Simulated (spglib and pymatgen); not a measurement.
**HfBrN structure problem**

This cell was written in a non-standard basis with a shifted origin.

```yaml
crystal:
  lattice:
    - [3.60451, -2.08106, 10.06582]
    - [0.00000, 4.16213, 10.06582]
    - [-1.80225, 1.04053, 10.06582]
  atoms:
    - { symbol: Br, position: [0.71612, 0.63481, 0.52261] }
    - { symbol: Br, position: [0.93212, 0.63481, 0.95460] }
    - { symbol: Br, position: [0.21612, 0.13481, 0.52261] }
    - { symbol: Br, position: [0.43212, 0.13481, 0.95460] }
    - { symbol: Hf, position: [0.11489, 0.63481, 0.32014] }
    - { symbol: Hf, position: [0.03335, 0.13481, 0.15706] }
    - { symbol: Hf, position: [0.61489, 0.13481, 0.32014] }
    - { symbol: Hf, position: [0.53335, 0.63481, 0.15706] }
    - { symbol: N, position: [0.18589, 0.63481, 0.46214] }
    - { symbol: N, position: [0.68589, 0.13481, 0.46214] }
    - { symbol: N, position: [0.96235, 0.13481, 0.01506] }
    - { symbol: N, position: [0.46235, 0.63481, 0.01506] }
```

Question: What is the symmetry of this crystal? Give space group, standard cell and sites.

Answer: Trigonal, point group -3m, Pearson symbol hR6; the primitive cell holds 6 atoms. Sites, in one of the equivalent choices of origin:

Space group R-3m, hexagonal axes (No. 166); a = 3.6045 Å, b = 3.6045 Å, c = 30.1975 Å, α = 90.00°, β = 90.00°, γ = 120.00°

| atom | site | symmetry | x | y | z |
|---|---|---|---|---|---|
| Hf | 6c | 3m | 0.0000 | 0.0000 | 0.2092 |
| Br | 6c | 3m | 0.0000 | 0.0000 | 0.3920 |
| N | 6c | 3m | 0.0000 | 0.0000 | 0.1382 |

Coordinates from mp-30302 of the Materials Project (computed, not measured). Worked out with spglib and pymatgen to 0.01 Å.
